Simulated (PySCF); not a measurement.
Gas-phase reaction: 2 GaH2Cl + 6 F = 2 GaF3 + Cl2 + 2 H2

Method: PySCF energies (xtb for GFN2) plus ideal-gas RRHO corrections (1 bar). † marks an energy on the PBE0/def2-TZVP geometry and frequencies; other levels use their own. MP2 and CCSD(T) freeze the core. Open shells (unrestricted): F (multiplicity 2); the rest are closed-shell singlets. GFN2 has no spin-polarisation term. Spin-orbit splitting is ignored; it lowers the true energy and changes the entropy of F. Ga: all electrons, no relativistic terms. GaH2Cl: computed as isolated molecules; such fragments, hydroxides, amides, oligomers or adducts are transient or little studied in the gas. MP2 isn't extrapolated to the basis-set limit. CCSD(T) isn't extrapolated to the basis-set limit.

```json
[
 {"level": "CCSD(T)/def2-SVP†", "ΔH°(298 K), kJ": "-1932"},
 {"level": "CCSD(T)/def2-TZVPP†", "ΔH°(298 K), kJ": "-2050"},
 {"level": "GFN2-xTB", "ΔH°(298 K), kJ": "(withheld)"},
 {"level": "MP2/def2-SVP†", "ΔH°(298 K), kJ": "(withheld)"},
 {"level": "LDA/def2-TZVP†", "ΔH°(298 K), kJ": "-2539"},
 {"level": "ωB97X-V/def2-TZVP†", "ΔH°(298 K), kJ": "(withheld)"}
]
```

Some entries are withheld; supply them.


- GFN2-xTB, ΔH°(298 K), kJ: -2057
- MP2/def2-SVP†, ΔH°(298 K), kJ: -2095
- ωB97X-V/def2-TZVP†, ΔH°(298 K), kJ: -2071
